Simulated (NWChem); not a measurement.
Isomers of C2H4ClFSi, each optimised at B3LYP/6-31G* with NWChem, gas phase unless a solvent is named. Flexible species stand in one conformer each, which need not be the lowest. Pople sets run with spherical d functions. Relative energies count from the lowest isomer at each level and are electronic, without zero-point energy, on those geometries.

A: F/C(Cl)=C\[SiH3]
B: F/C=C\[SiH2]Cl
C: F/C(=C\Cl)[SiH3]
D: F/C=C(/[SiH3])Cl

```
quantity                                                          A     B     C     D
-------------------------------------------------------------  ----  ----  ----  ----
relative energy, B3LYP/def2-TZVP (kcal/mol)                    36.2   0.0  39.6  38.2
relative energy, CAM-B3LYP/def2-TZVP (kcal/mol)                36.7   0.0  40.3  38.8
SMD solvation free energy in toluene, B3LYP/6-31G* (kcal/mol)  -1.4  -2.6  -2.1  -2.0
```
